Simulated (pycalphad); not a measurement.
Source of the numbers: pycalphad with the COST 507 light-alloy database (1999); pressure 1 atm. These are 1990s assessments: newer ones move some temperatures and phases. Amounts are mole fractions of atoms.

Q: Give the equilibrium state of Al-31.09W (wt.%) at 775 K.

A: AL12W, fraction 0.807, with 36.2 W wt.%; FCC_A1, fraction 0.193, with 0.05 W wt.%.

Q: Give the equilibrium state of Al-31.09W (wt.%) at 1025 K.

A: 
```
T = 1025.00 K, P = 101325 Pa, N = 1 mol of atoms
G = -47457 J/mol, H = 24075 J/mol, S = 69.79 J/(mol K)  (SER reference)
chemical potentials (J/mol): Al -44530, W -91656
phase             fraction      x(Al)       x(W)
LIQUID              0.6297     0.9994   0.000607
AL5W                0.3703     0.8333     0.1667
```

Database names, with the compositions (at.%) that they take in these runs: AL5W: Al 83 W 17; AL12W: Al 92 W 8. FCC_A1 is fcc.
